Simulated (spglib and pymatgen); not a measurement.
## HoP₅ in P2₁/m

```cif
data_Ho2P10
_chemical_formula_sum 'Ho2 P10'
_space_group_name_H-M_alt 'P21/m'
_space_group_IT_number 11
_space_group_name_Hall '-P 2yb'
_cell_length_a 4.94684
_cell_length_b 9.36738
_cell_length_c 5.33562
_cell_angle_alpha 90.000
_cell_angle_beta 102.302
_cell_angle_gamma 90.000
loop_
_atom_site_label
_atom_site_type_symbol
_atom_site_symmetry_multiplicity
_atom_site_Wyckoff_symbol
_atom_site_fract_x
_atom_site_fract_y
_atom_site_fract_z
_atom_site_occupancy
Ho1 Ho 2 e 0.00176 0.75000 0.34741 1
P1 P 2 e 0.72094 0.25000 0.10692 1
P2 P 4 f 0.38499 0.09232 0.04516 1
P3 P 4 f 0.28743 0.02864 0.40345 1
```

### Question
Decompose the zone-centre vibrations into irreducible representations and say which are IR or Raman active.

### Answer
Point group 2/m, 12 atoms in the primitive cell, 36 modes. Γ = 10Ag + 8Bg + 8Au + 10Bu. Acoustic: Au + 2Bu. IR active: 7Au + 8Bu. Raman active: 10Ag + 8Bg. Silent: none. (Labels as in phonopy's character tables, standard setting.)

Structure: Materials Project mp-9851, relaxed with DFT. Analysis: spglib and pymatgen, 0.01 Å.
